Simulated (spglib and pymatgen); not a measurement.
# Tl4SnSe3: one structure

Space group I4/mcm (No. 140); a = b = 8.514 Å, c = 12.903 Å, α = β = γ = 90.00°

```tsv
atom	site	symmetry	x	y	z
Tl	16l	..m	0.1495	0.3505	0.1555
Sn	4c	4/m..	0.0000	0.0000	0.0000
Se	4a	422	0.0000	0.0000	0.2500
Se	8h	m.2m	0.3350	0.1650	0.0000
```

Q: Compute the powder pattern for Cu Kα radiation (λ = 1.54184 Å).

A: Simulated powder pattern, Cu Kα, λ = 1.54184 Å (kinematic, ideal powder, no thermal factors, no anomalous dispersion; the 30 strongest lines at most, above 1 %, up to 2θ = 90°):

```
2θ (°)  I/Imax (%)    hkl
------  ----------  -----
14.71          3.9  (110)
20.17          2.8  (112)
24.37           18  (211)
29.68          5.3  (220)
31.38          100  (213)
31.46           12  (114)
33.28           43  (310)
34.90          6.4  (204)
42.02          9.4  (006)
42.47          6.3  (400)
43.73          4.6  (323)
45.18          8.4  (330)
47.78          5.7  (420)
48.93           13  (413)
51.44          8.3  (404)
53.80          6.7  (334)
54.62           11  (316)
55.38          6.6  (217)
58.85          3.2  (521)
61.28          6.1  (406)
61.62          4.3  (440)
62.60           21  (523)
63.40          8.0  (336)
65.82          5.8  (600)
70.14          7.5  (219)
70.79          3.0  (613)
74.73          5.4  (543)
79.94          4.0  (527)
81.22          4.1  (606)
87.20          5.9  (730)
```

Structure: Materials Project mp-1105814, relaxed with DFT. Analysis: spglib and pymatgen, 0.01 Å.
